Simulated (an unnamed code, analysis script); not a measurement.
# Calculated records

```json
{"subject": "NaNiO2: E(q) by the generalised Bloch theorem", "lattice_ang": [[2.665, -1.43, 0.0], [2.665, 1.43, 0.0], [-1.9577, 0.0, 5.236]], "atoms": [["Na", 0.5, 0.5, 0.5], ["Ni", 0.0, 0.0, 0.0], ["O", 0.278, 0.278, 0.795], ["O", 0.722, 0.722, 0.205]], "method": "PBE, PAW set soft_2; spin spirals by the generalised Bloch theorem, no spin–orbit coupling (and 2 further levels or steps)", "program": "unnamed code and analysis script 1", "settings_of_one_run": "cutoff 420 eV, 16×16×8 k-mesh, Fermi-Dirac occupations, smearing width 0.05 eV, cone angle 90 °, wavevectors 11, starting moments 0 0.74 0 0 μB", "notes": "No spin model is given, since a fit of a few shells misses single points by over 4 % of their range. Points of the path without a result: 1. They can lie above or below those tabled. Without a U, semilocal functionals delocalise the d or f electrons of such compounds, which shrinks moments, overestimates superexchange, narrows or closes the gap and can change the order.", "results": {"lowest_point_with_a_result": "q = (0, 0, 0.5), -0.530 meV a magnetic atom from q = 0", "highest_point_with_a_result": "14.9 meV a magnetic atom"}}
```

Measured cost of this study's runs, whether or not they are used above (unnamed code, NaNiO2, 4 atoms, cutoff 420 eV), on shared hosts:

| run | level | k-mesh | hardware | runs | wall time |
| --- | --- | --- | --- | --- | --- |
| SCF | PBE, spin-polarised | 8×8×4 | 1 thread of Arm Neoverse V2 | 1 | 11 s |
| SCF, from a saved state | PBE, spin-polarised | 15×15×8 | 2 threads of Arm Neoverse V2 | 1 | 16 s |
| SCF, from a saved state | PBE, spin spiral | 16×16×8 | 1 thread of Arm Neoverse V2 | 10 | 3.1 to 11 min each |
| SCF, from a saved state (stopped at its time limit) | PBE, spin spiral | 16×16×8 | 1 thread of Arm Neoverse V2 | 1 | 14 min |

Each time is that of one step. Some steps read the files of earlier runs, which need not all be listed here.

[Logs and program files are shortened in this print: banners, set-up blocks, solver, clock and traceback lines can be left out without a mark of their own.]

[Logs are printed without paths, hosts, clocks, repeated set-up lines and the standing remarks that a program may print on its own settings, such as how far it seeks lower states.]

[Hosts, paths, dates, database ids (printed as entryN), source tags and the programs' standing remarks are cut or masked in the printed files.]
